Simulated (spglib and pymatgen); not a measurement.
Dy$_{2}$SnAu$_{2}$ structure problem

Dy$_{2}$SnAu$_{2}$: tetragonal, a = 7.9222 Å, b = 7.9222 Å, c = 7.5665 Å, α = 90.00°, β = 90.00°, γ = 90.00°.

Task: Compute d for (3 -1 -1) and (112) and their interplanar angle.

Result: d(3 -1 -1) = 2.378 Å, d(112) = 3.135 Å, angle between normals 91.3°; both lie in the zone [-1 -7 4].

Task: Give the spacings of the planes (1 -1 1) and (3 1 -1) and the angle between them.

Result: d(1 -1 1) = 4.502 Å, d(3 1 -1) = 2.378 Å, angle between normals 81.1°; both lie in the zone [011].

Task: Give the spacings of the planes (2 -2 1) and (102) and the angle between them.

Result: d(2 -2 1) = 2.627 Å, d(102) = 3.414 Å, angle between normals 53.2°; both lie in the zone [-4 -3 2].

The structure is the DFT-relaxed one (GGA, GGA+U or r2SCAN) of Materials Project entry mp-1105466. By spglib and pymatgen, symprec 0.01 Å.
